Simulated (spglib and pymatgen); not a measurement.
The cell below is in an arbitrary setting: basis, origin, orientation and order of atoms are not standard.

```yaml
crystal:
  lattice:
    - [-5.24459, -5.24459, 0.00000]
    - [5.24459, 5.24459, 10.48918]
    - [0.00000, 5.24459, 5.24459]
  atoms:
    - { symbol: Gd, position: [0.42691, 0.72949, 0.72438] }
    - { symbol: Gd, position: [0.42691, 0.72949, 0.22438] }
    - { symbol: Gd, position: [0.42691, 0.22949, 0.22438] }
    - { symbol: Gd, position: [0.92691, 0.72949, 0.72438] }
    - { symbol: O, position: [0.84115, 0.89373, 0.14590] }
    - { symbol: O, position: [0.59115, 0.56525, 0.30286] }
    - { symbol: O, position: [0.30191, 0.85449, 0.72438] }
    - { symbol: O, position: [0.59115, 0.14373, 0.72438] }
    - { symbol: O, position: [0.26267, 0.89373, 0.14590] }
    - { symbol: O, position: [0.01267, 0.14373, 0.14590] }
    - { symbol: O, position: [0.84115, 0.31525, 0.30286] }
    - { symbol: O, position: [0.26267, 0.31525, 0.30286] }
    - { symbol: O, position: [0.84115, 0.89373, 0.72438] }
    - { symbol: O, position: [0.01267, 0.56525, 0.72438] }
    - { symbol: O, position: [0.55191, 0.60449, 0.72438] }
    - { symbol: O, position: [0.01267, 0.56525, 0.30286] }
    - { symbol: O, position: [0.26267, 0.31525, 0.72438] }
    - { symbol: O, position: [0.59115, 0.14373, 0.14590] }
    - { symbol: Sn, position: [0.92691, 0.72949, 0.22438] }
    - { symbol: Sn, position: [0.92691, 0.22949, 0.72438] }
    - { symbol: Sn, position: [0.42691, 0.22949, 0.72438] }
    - { symbol: Sn, position: [0.92691, 0.22949, 0.22438] }
```

### Question
Determine the space group and list the independent atoms.

### Answer
Cubic, point group m-3m, Pearson symbol cF88; the primitive cell holds 22 atoms. Sites, in one of the equivalent choices of origin:

Space group Fd-3m, origin choice 1 (No. 227); a = b = c = 10.4892 Å, α = β = γ = 90.00°

```tsv
atom	site	symmetry	x	y	z
Gd	16d	.-3m	0.6250	0.6250	0.6250
Sn	16c	.-3m	0.1250	0.1250	0.1250
O	8b	-43m	0.5000	0.5000	0.5000
O	48f	2.mm	0.0000	0.0000	0.2108
```

Structure: Materials Project mp-17064, relaxed with DFT. Analysis: spglib and pymatgen, 0.01 Å.
